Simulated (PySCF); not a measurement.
Gas-phase reaction: SiH₃ + HF = SiH₂F + 2 H

Method: PySCF energies (xtb for GFN2) plus ideal-gas RRHO corrections (1 bar). † marks an energy on the PBE0/def2-TZVP geometry and frequencies; other levels use their own. MP2 and CCSD(T) freeze the core. Open shells (unrestricted): SiH₃ (multiplicity 2), SiH₂F (multiplicity 2), H (multiplicity 2); the rest are closed-shell singlets. GFN2 has no spin-polarisation term. SiH₂F: computed as isolated molecules; such fragments, hydroxides, amides, oligomers or adducts are transient or little studied in the gas. MP2 isn't extrapolated to the basis-set limit. CCSD(T) isn't extrapolated to the basis-set limit.

```json
[
 {"level": "CCSD(T)/def2-TZVPP†", "ΔH°(298 K), kJ": "332"},
 {"level": "GFN2-xTB", "ΔH°(298 K), kJ": "359"},
 {"level": "MP2/def2-SVP†", "ΔH°(298 K), kJ": "(withheld)"},
 {"level": "r2SCAN/def2-TZVP†", "ΔH°(298 K), kJ": "(withheld)"},
 {"level": "ωB97M-V/def2-TZVP†", "ΔH°(298 K), kJ": "320"},
 {"level": "ωB97X-V/def2-TZVP†", "ΔH°(298 K), kJ": "(withheld)"}
]
```

Q: Some entries are withheld; supply them.

A: 
- MP2/def2-SVP†, ΔH°(298 K), kJ: 299
- r2SCAN/def2-TZVP†, ΔH°(298 K), kJ: 312
- ωB97X-V/def2-TZVP†, ΔH°(298 K), kJ: 316
